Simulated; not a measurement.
## Fermi-contact shifts in Li2Mn5P4O16

Wanted: contact shifts and dipolar anisotropies of 7Li, 31P and 17O in paramagnetic Li2Mn5P4O16 at 298 K.

Method: DFT, PBEsol+U, plane-wave PAW, default files (PAW set soft_2), collinear spin, scalar-relativistic.

## (1) Starting point

The cell holds 27 atoms: 5 Mn, 4 P, 16 O and 2 Li. Its edges and angles: a = 5.352 Å, b = 8.276 Å, c = 8.376 Å, α = 111.4°, β = 90.2°, γ = 102.1°.

The cell is a computed entry of the Materials Project; it need not be the form that is stable at ambient conditions. The atoms were relaxed beforehand at this level of theory at fixed cell, with all moments parallel.

## (2) The ferromagnetic state

The hyperfine field is read from the state with all Mn moments parallel, which stands for the saturated paramagnet. A Hubbard U holds the open shell closer to the ion than the plain functional does, which changes how much spin reaches the ligands.

Contents of input.yaml:

```yaml
crystal:
  lattice:
    - [5.351878, 0.0, 0.0]
    - [-1.73986, 8.090721, 0.0]
    - [-0.031504, -3.128507, 7.769203]
  atoms:
    - { symbol: Mn, position: [0.897397639, 0.7456665389, 0.2054831481], spin: 5.0 }
    - { symbol: Mn, position: [0.3744176857, 0.6058197352, 0.3498037879], spin: 5.0 }
    - { symbol: Mn, position: [0.6255823143, 0.3941802648, 0.6501962121], spin: 5.0 }
    - { symbol: Mn, position: [0.0, 0.0, 0.0], spin: 5.0 }
    - { symbol: Mn, position: [0.102602361, 0.2543334611, 0.7945168519], spin: 5.0 }
    - { symbol: P, position: [0.8928273542, 0.7881651761, 0.5876365134] }
    - { symbol: P, position: [0.374554408, 0.7004143484, 0.9866721846] }
    - { symbol: P, position: [0.625445592, 0.2995856516, 0.0133278154] }
    - { symbol: P, position: [0.1071726458, 0.2118348239, 0.4123634866] }
    - { symbol: O, position: [0.6544646867, 0.8118577603, 0.0574187733] }
    - { symbol: O, position: [0.2369528592, 0.6738952389, 0.1437266897] }
    - { symbol: O, position: [0.8863806522, 0.9629954658, 0.7445425489] }
    - { symbol: O, position: [0.172063423, 0.7818645954, 0.5434421473] }
    - { symbol: O, position: [0.7341409486, 0.7967461031, 0.4343544895] }
    - { symbol: O, position: [0.2436696542, 0.8134378768, 0.9174181853] }
    - { symbol: O, position: [0.6334660423, 0.4839144897, 0.1523368425] }
    - { symbol: O, position: [0.7475674961, 0.6291652134, 0.6260685365] }
    - { symbol: O, position: [0.2524325039, 0.3708347866, 0.3739314635] }
    - { symbol: O, position: [0.3665339577, 0.5160855103, 0.8476631575] }
    - { symbol: O, position: [0.7563303458, 0.1865621232, 0.0825818147] }
    - { symbol: O, position: [0.2658590514, 0.2032538969, 0.5656455105] }
    - { symbol: O, position: [0.827936577, 0.2181354046, 0.4565578527] }
    - { symbol: O, position: [0.1136193478, 0.0370045342, 0.2554574511] }
    - { symbol: O, position: [0.7630471408, 0.3261047611, 0.8562733103] }
    - { symbol: O, position: [0.3455353133, 0.1881422397, 0.9425812267] }
    - { symbol: Li, position: [0.4156485967, 0.9118665907, 0.7539658594] }
    - { symbol: Li, position: [0.5843514033, 0.0881334093, 0.2460341406] }
magnetization:
  spin_polarized: true
kpoints:
  mp_grid: { grid: [4, 3, 3] }
scf:
  lower_state_search: "off"
  occupations: { method: fermi_dirac, width: 0.02 }
hamiltonian:
  xc: pbesol
  hubbard: [{ species: Mn, l: d, u_eff: 3.9 }]
output:
  efg:
    contact_densities: true
    quadrupole_moments_barn: { Mn: 0.33, O: -0.02558, Li: -0.0401 }
  forces: false
  write_density: true
  write_potential: true
  elf: true
  volumetric_format: npy
```

On the command line:

```
> dft run input.yaml --threads 4 --pin off --max-ram 16384MiB --backend cpu --events-out ev --progress --plain --runs-dir out
```

Numbers of over 12 decimals in the logs are rounded to 6 here.

Log:

```text
[a pick of lines, long numbers rounded; other set-up, energy and force rows are left out]
Functional definition: PBEsol
Crystal: 27 atoms, lattice volume = 336.411 Å³
Basis set: ecut = 420 eV, 6559 PW (Γ)
Symmetry: 2 space group operations
Magnetic group: BNS 2.4 (UNI 4), of the structure as read, at distance tolerance 7.0e-5 Å
k-points: 19 of 36
Functional: x = pbesol(κ = 0.804, μ = 0.123457), c = pbesol(β = 0.046)
SCF iter   1: F=—  HF=-31720.660575 eV  |F-HF|=—  |Δ(HF+E_count)|=         —  Δρ=1.33e-1 (↑8.53e-2 ↓1.33e-1)  dr2=1.81e2  dr2_m=3.36e0  M=22.968 μB ∫|m|=22.975 μB  β_m=0.30  ethr=3.10e-3  ⟨swp⟩=6.5  Hψ=22487  notcnv=0  defer=232
preconditioner: auto → Kerker (q_TF=auto, 2.495 Å⁻¹)  [metal: Δε(μ)=0.008 eV  Ē_g=13.648 eV  σ=0.020 eV  W_gap=0.10  n_scr=84 (ndim 8)  ℏωp=25.0 eV  f_vac=0.044  D(μ)=18.67/eV (n_scr^D=178)]
SCF iter   2: F=—  HF=-31699.488604 eV  |F-HF|=—  |Δ(HF+E_count)|=    2.12e1  Δρ=3.89e-2 (↑3.89e-2 ↓3.15e-2)  dr2=2.20e1  dr2_m=2.31e-1  M=25.000 μB ∫|m|=25.000 μB  β_m=0.30  ethr=3.10e-3  ⟨swp⟩=3.5  Hψ=11113  notcnv=0  defer=920
preconditioner: auto → Resta (q_TF=auto, 2.495 Å⁻¹)  ε∞=4.1  [insulator: Δε(μ)=2.725 eV  Ē_g=14.185 eV  σ=0.020 eV  W_gap=1.00  n_scr=84 (ndim 8)  ℏωp=25.0 eV  f_vac=0.043  D(μ)=0.00/eV (n_scr^D=0)  ε∞_Penn≈4.1]
SCF iter   3: F=—  HF=-31695.020280 eV  |F-HF|=—  |Δ(HF+E_count)|=    4.47e0  Δρ=2.20e-2 (↑2.20e-2 ↓1.83e-2)  dr2=7.69e0  dr2_m=1.01e-1  M=25.000 μB ∫|m|=25.001 μB  β_m=0.30  ethr=3.10e-3  ⟨swp⟩=2.4  Hψ=8790  notcnv=0  defer=909
SCF iter   4: F=—  HF=-31693.790388 eV  |F-HF|=—  |Δ(HF+E_count)|=    1.23e0  Δρ=1.51e-2 (↑1.51e-2 ↓1.35e-2)  dr2=3.44e0  dr2_m=4.66e-2  M=25.000 μB ∫|m|=25.003 μB  β_m=0.61  ethr=3.10e-3  ⟨swp⟩=2.2  Hψ=6641  notcnv=0  defer=904
SCF iter   5: F=—  HF=-31693.171888 eV  |F-HF|=—  |Δ(HF+E_count)|=   6.19e-1  Δρ=2.95e-3 (↑2.92e-3 ↓2.95e-3)  dr2=1.42e-1  dr2_m=2.68e-3  M=25.000 μB ∫|m|=25.012 μB  β_m=0.70  ethr=1.75e-3  ⟨swp⟩=3.9  Hψ=8546  notcnv=0  defer=902
SCF iter   6: F=—  HF=-31693.218251 eV  |F-HF|=—  |Δ(HF+E_count)|=   4.64e-2  Δρ=2.49e-3 (↑2.49e-3 ↓1.30e-3)  dr2=3.71e-2  dr2_m=2.21e-3  M=25.000 μB ∫|m|=25.016 μB  β_m=0.76  ethr=7.21e-5  ⟨swp⟩=3.9  Hψ=9583  notcnv=0  defer=897
SCF iter   7: F=—  HF=-31693.228256 eV  |F-HF|=—  |Δ(HF+E_count)|=   1.00e-2  Δρ=8.76e-4 (↑8.76e-4 ↓5.27e-4)  dr2=4.76e-3  dr2_m=3.30e-4  M=25.000 μB ∫|m|=25.016 μB  β_m=0.73  ethr=1.88e-5  ⟨swp⟩=3.4  Hψ=9623  notcnv=0  defer=890
SCF iter   8: F=—  HF=-31693.230321 eV  |F-HF|=—  |Δ(HF+E_count)|=   2.06e-3  Δρ=2.94e-4 (↑2.94e-4 ↓2.69e-4)  dr2=1.29e-3  dr2_m=3.20e-5  M=25.000 μB ∫|m|=25.016 μB  β_m=0.87  ethr=2.42e-6  ⟨swp⟩=2.1  Hψ=7712  notcnv=0  defer=890
SCF iter   9: F=—  HF=-31693.231996 eV  |F-HF|=—  |Δ(HF+E_count)|=   1.67e-3  Δρ=1.79e-4 (↑1.52e-4 ↓1.79e-4)  dr2=2.81e-4  dr2_m=1.28e-5  M=25.000 μB ∫|m|=25.016 μB  β_m=0.78  ethr=6.56e-7  ⟨swp⟩=2.2  Hψ=7735  notcnv=0  defer=890
SCF iter  10: F=—  HF=-31693.232127 eV  |F-HF|=—  |Δ(HF+E_count)|=   1.31e-4  Δρ=6.02e-5 (↑5.13e-5 ↓6.02e-5)  dr2=2.55e-5  dr2_m=4.27e-6  M=25.000 μB ∫|m|=25.016 μB  β_m=0.86  ethr=1.42e-7  ⟨swp⟩=2.0  Hψ=7126  notcnv=0  defer=890
SCF iter  11: F=—  HF=-31693.232548 eV  |F-HF|=—  |Δ(HF+E_count)|=   4.21e-4  Δρ=4.74e-5 (↑4.74e-5 ↓2.96e-5)  dr2=1.33e-5  dr2_m=8.75e-7  M=25.000 μB ∫|m|=25.016 μB  β_m=0.83  ethr=1.29e-8  ⟨swp⟩=2.6  Hψ=8187  notcnv=0  defer=890
SCF iter  12: F=—  HF=-31693.232553 eV  |F-HF|=—  |Δ(HF+E_count)|=   4.86e-6  Δρ=5.59e-6 (↑5.59e-6 ↓5.52e-6)  dr2=5.29e-7  dr2_m=2.59e-8  M=25.000 μB ∫|m|=25.016 μB  β_m=0.91  ethr=6.76e-9  ⟨swp⟩=2.0  Hψ=7037  notcnv=0  defer=890
iter 13 met the thresholds in force, and the SCF goes on: an eigenvalue changes by 0.08 meV, over its tolerance of 0.07 meV (output.eigenvalues, Limitations)
SCF iter  13: F=-31693.232554 eV  HF=-31693.232554 eV  |F-HF|=9.85e-9  |Δ(HF+E_count)|=   1.00e-6  Δρ=3.15e-6 (↑3.15e-6 ↓2.37e-6)  dr2=8.17e-8  dr2_m=3.33e-9  M=25.000 μB ∫|m|=25.016 μB  β_m=0.90  ethr=5.08e-11  ⟨swp⟩=14.6  Hψ=26713  notcnv=0
SCF iter  14: F=-31693.232554 eV  HF=-31693.232554 eV  |F-HF|=1.35e-9  |Δ(HF+E_count)|=   3.97e-8  Δρ=1.57e-6 (↑1.57e-6 ↓1.34e-6)  dr2=2.24e-8  dr2_m=5.04e-10  M=25.000 μB ∫|m|=25.016 μB  ethr=4.15e-11  ⟨swp⟩=1.6  Hψ=14374  notcnv=0
SCF 1 converged in 14 iterations: F = -31693.232554 eV  dr2 = 2.24e-8
SCF converged after 14 iterations
an eigenvalue changed by more than its tolerance at an iteration that met the thresholds in force, so the SCF went on 1 time: the last check found none over its tolerance
Magnetization: 25.0000 μB (111.0000 up, 86.0000 down)
Absolute magnetization: 25.0170 μB (∫|ρ↑−ρ↓|, with the PAW one-centre terms)
[...]
electrostatic potential = -1489.537880 V   contact ρ = 15949.904377 e/Å³   contact ρ_s (e/Å³): all electrons +0.603725, valence +0.591525
  atom  10  O  V_zz =    +9.010074   η = 0.1664   by run symmetry: allowed   C_q = -5.5729 MHz
            electrostatic potential = -620.141811 V   contact ρ = 2142.329228 e/Å³   contact ρ_s (e/Å³): all electrons +0.753737, valence +0.807531
  atom  11  O  V_zz =    +9.348108   η = 0.5709   by run symmetry: allowed   C_q = -5.7820 MHz
            electrostatic potential = -620.084407 V   contact ρ = 2141.899388 e/Å³   contact ρ_s (e/Å³): all electrons +0.559717, valence +0.608866
  atom  12  O  V_zz =    +8.374573   η = 0.0630   by run symmetry: allowed   C_q = -5.1799 MHz
            electrostatic potential = -620.306909 V   contact ρ = 2142.647980 e/Å³   contact ρ_s (e/Å³): all electrons +0.764558, valence +0.814597
  atom  13  O  V_zz =    +9.259229   η = 0.4103   by run symmetry: allowed   C_q = -5.7270 MHz
            electrostatic potential = -620.526222 V   contact ρ = 2142.440047 e/Å³   contact ρ_s (e/Å³): all electrons +0.404852, valence +0.435055
  atom  14  O  V_zz =    +8.207037   η = 0.5321   by run symmetry: allowed   C_q = -5.0762 MHz
            electrostatic potential = -620.341470 V   contact ρ = 2142.423127 e/Å³   contact ρ_s (e/Å³): all electrons +0.616695, valence +0.675556
  atom  15  O  V_zz =    +9.130250   η = 0.4068   by run symmetry: allowed   C_q = -5.6473 MHz
            electrostatic potential = -620.573925 V   contact ρ = 2142.299287 e/Å³   contact ρ_s (e/Å³): all electrons +0.507775, valence +0.542049
  atom  16  O  V_zz =    +9.291889   η = 0.4393   by run symmetry: allowed   C_q = -5.7472 MHz
            electrostatic potential = -620.571049 V   contact ρ = 2142.566384 e/Å³   contact ρ_s (e/Å³): all electrons +0.868580, valence +0.913624
  atom  17  O  V_zz =    +9.659788   η = 0.0797   by run symmetry: allowed   C_q = -5.9748 MHz
            electrostatic potential = -620.802306 V   contact ρ = 2141.906208 e/Å³   contact ρ_s (e/Å³): all electrons +0.364236, valence +0.407416
  atom  18  O  V_zz =    +9.659788   η = 0.0797   by run symmetry: allowed   C_q = -5.9748 MHz
            electrostatic potential = -620.802306 V   contact ρ = 2141.906208 e/Å³   contact ρ_s (e/Å³): all electrons +0.364236, valence +0.407416
  atom  19  O  V_zz =    +9.291889   η = 0.4393   by run symmetry: allowed   C_q = -5.7472 MHz
            electrostatic potential = -620.571049 V   contact ρ = 2142.566384 e/Å³   contact ρ_s (e/Å³): all electrons +0.868580, valence +0.913624
  atom  20  O  V_zz =    +9.130250   η = 0.4068   by run symmetry: allowed   C_q = -5.6473 MHz
            electrostatic potential = -620.573925 V   contact ρ = 2142.299287 e/Å³   contact ρ_s (e/Å³): all electrons +0.507775, valence +0.542049
  atom  21  O  V_zz =    +8.207037   η = 0.5321   by run symmetry: allowed   C_q = -5.0762 MHz
            electrostatic potential = -620.341470 V   contact ρ = 2142.423127 e/Å³   contact ρ_s (e/Å³): all electrons +0.616695, valence +0.675556
  atom  22  O  V_zz =    +9.259229   η = 0.4103   by run symmetry: allowed   C_q = -5.7270 MHz
            electrostatic potential = -620.526222 V   contact ρ = 2142.440047 e/Å³   contact ρ_s (e/Å³): all electrons +0.404852, valence +0.435055
  atom  23  O  V_zz =    +8.374573   η = 0.0630   by run symmetry: allowed   C_q = -5.1799 MHz
            electrostatic potential = -620.306909 V   contact ρ = 2142.647980 e/Å³   contact ρ_s (e/Å³): all electrons +0.764558, valence +0.814597
  atom  24  O  V_zz =    +9.348108   η = 0.5709   by run symmetry: allowed   C_q = -5.7820 MHz
            electrostatic potential = -620.084407 V   contact ρ = 2141.899388 e/Å³   contact ρ_s (e/Å³): all electrons +0.559717, valence +0.608866
  atom  25  O  V_zz =    +9.010074   η = 0.1664   by run symmetry: allowed   C_q = -5.5729 MHz
            electrostatic potential = -620.141811 V   contact ρ = 2142.329228 e/Å³   contact ρ_s (e/Å³): all electrons +0.753737, valence +0.807531
  atom  26  Li V_zz =    +0.180705   η = 0.5039   by run symmetry: allowed   C_q = -0.1752 MHz
            electrostatic potential = -167.823558 V   contact ρ = 92.862232 e/Å³   contact ρ_s (e/Å³): all electrons +0.002292, valence +0.002191
  atom  27  Li V_zz =    +0.180705   η = 0.5039   by run symmetry: allowed   C_q = -0.1752 MHz
            electrostatic potential = -167.823558 V   contact ρ = 92.862232 e/Å³   contact ρ_s (e/Å³): all electrons +0.002292, valence +0.002191
--- Band table (eV; the first three rows and the last of 38) ---
  k-point 0 ↑: bands = ["-74.3475", "-74.3474", "-74.3390", "-74.3390", "-74.2557", "-43.2847", "-43.2843", "-43.2780", "-43.2769", "-43.2261", "-43.2238", "-43.2131", "-43.2053", "-43.2052", "-43.1926", "-43.1926", "-43.1796", "-43.1793", "-43.1151", "-43.0940", "-38.1507", "-38.1503", "-15.4576", "-15.2370", "-15.2140", "-15.1736", "-13.0618", "-13.0307", "-12.9513", "-12.8799", "-12.7903", "-12.7808", "-12.7021",  [...]
  k-point 1 ↑: bands = ["-74.3475", "-74.3474", "-74.3390", "-74.3390", "-74.2557", "-43.2847", "-43.2843", "-43.2780", "-43.2769", "-43.2261", "-43.2238", "-43.2131", "-43.2053", "-43.2052", "-43.1926", "-43.1926", "-43.1796", "-43.1793", "-43.1151", "-43.0940", "-38.1507", "-38.1503", "-15.4302", "-15.2405", "-15.2363", "-15.1826", "-13.0416", "-12.9888", "-12.9433", "-12.8492", "-12.8484", "-12.7981", "-12.7210",  [...]
  k-point 2 ↑: bands = ["-74.3475", "-74.3474", "-74.3390", "-74.3390", "-74.2557", "-43.2847", "-43.2843", "-43.2780", "-43.2769", "-43.2261", "-43.2238", "-43.2131", "-43.2053", "-43.2052", "-43.1926", "-43.1926", "-43.1796", "-43.1793", "-43.1151", "-43.0940", "-38.1507", "-38.1503", "-15.4108", "-15.2907", "-15.2029", "-15.1871", "-13.0380", "-12.9894", "-12.9461", "-12.8678", "-12.8326", "-12.7992", "-12.7083",  [...]
  k-point 18 ↓: bands = ["-69.3671", "-69.3670", "-69.3238", "-69.3238", "-69.2373", "-38.3994", "-38.3982", "-38.3690", "-38.3684", "-38.3241", "-38.3231", "-38.3107", "-38.3092", "-38.2956", "-38.2592", "-38.2590", "-38.2457", "-38.2456", "-38.1799", "-38.1580", "-38.1492", "-38.1472", "-15.2437", "-15.1699", "-15.1183", "-15.0754", "-12.9377", "-12.9248", "-12.8199", "-12.8114", "-12.7334", "-12.6757", "-12.6285", [...]
Occupation matrices written to <dir>
[key lines of the parts left out:]
Free energy (F): -31693.232554 eV
Fermi energy:    7.280007 eV
```

Wall time 72 s (4 threads of Arm Neoverse V2, shared host); peak memory 2.3 GiB.

The cell holds 25.00 μB on 5 Mn, so S = 2.50. The contact field is B = (2μ₀/3) μB ρ_s, 7.769 T for 1 e/Å³, and A_iso = γB/(2πS) sums over all ions. The valence part leaves out the polarisation of the shells that the files keep in the core (H has none; for Li and Na most or all inner electrons count as valence):

```csv
site,atom,atoms in cell,links to Mn,field (T),valence part (T),A_iso (MHz)
Li,26,2,"5 Mn through links of 81° (1), 96 to 104° (3), 107° (1) and 116° (1)",0.0178,0.0170,0.118
P(1),6,2,"6 Mn through links of 115 to 122° (3), 129° (1), 138° (1) and 166° (1)",4.69,4.60,32.4
P(2),7,2,"7 Mn through links of 121 to 123° (2), 130 to 136° (3) and 140 to 143° (2)",5.12,5.03,35.4
O(1),10,2,bonded to 2 Mn at 2.08 to 2.33 Å,5.86,6.27,-13.5
O(2),11,2,bonded to 2 Mn at 2.04 to 2.17 Å,4.35,4.73,-10.0
O(3),12,2,bonded to 2 Mn at 2.12 to 2.33 Å,5.94,6.33,-13.7
O(4),13,2,bonded to 1 Mn at 2.21 Å,3.15,3.38,-7.27
O(5),14,2,bonded to 2 Mn at 2.05 to 2.14 Å,4.79,5.25,-11.1
O(6),15,2,bonded to 1 Mn at 2.15 Å,3.95,4.21,-9.11
O(7),16,2,bonded to 2 Mn at 2.21 to 2.25 Å,6.75,7.10,-15.6
O(8),17,2,bonded to 1 Mn at 2.00 Å,2.83,3.17,-6.54
```

Spin density in the bc plane at fractional x = 0.346, with atoms of Mn and P and O within 0.2 Å of it.

Ten even steps from '_' (0.0 e/Å³) to '@' (6.0 e/Å³), each cell a mean:
```
______________________________________________
______________________________________________
______________________________________________
______________________________________________
______________________________________________
______________________________________________
______________________________________________
______________________________________________
______________________________________________
______________________________________________
______________________________________________
______________________________________________
______________________________________________
__________________________::==::______________
________________________::%%@@--______________
________________________::##**..______________
________________________......________________
______________________________________________
______________________________________________
______________________________________________
______________________________________________
______________________________________________
______________________________________________
```
Columns run along b (8.3 Å), rows up along c (8.4 Å). Atoms in or near the plane, at fractional coordinates: Mn at (0.61, 0.35), P at (0.70, 0.99), O at (0.52, 0.85), O at (0.19, 0.94).

(Part 1 of 2 ends here.)

[Logs are printed without paths, hosts, clocks, repeated set-up lines and the standing remarks that a program may print on its own settings, such as how far it seeks lower states.]

[Hosts, paths, dates, database ids (printed as entryN), source tags and the programs' standing remarks are cut or masked in the printed files.]
